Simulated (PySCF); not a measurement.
Gas-phase reaction: 3 Al(CH3)3 ⇌ 3 AlH(CH3)2 + C3H6 (propylene)

Method: PySCF energies plus ideal-gas RRHO corrections (1 bar). † marks an energy on the PBE0/def2-TZVP geometry and frequencies; other levels use their own. CCSD(T) freezes the core. All species are closed-shell singlets. AlH(CH3)2: computed as isolated molecules; such fragments, hydroxides, amides, oligomers or adducts are transient or little studied in the gas. CCSD(T) isn't extrapolated to the basis-set limit.

BLYP/def2-TZVP† gives ΔH°(298 K) = 175 kJ.

What do M06-2X/def2-TZVP†, CCSD(T)/def2-SVP†, PBE/def2-SVP give?

M06-2X/def2-TZVP†: 228 kJ; CCSD(T)/def2-SVP†: 173 kJ; PBE/def2-SVP: 198 kJ. For scale, ΔH°(298 K) is 175 kJ at this level, 212 kJ at ωB97M-V/def2-TZVP†, and runs from 154 to 237 kJ over the 18 levels computed.
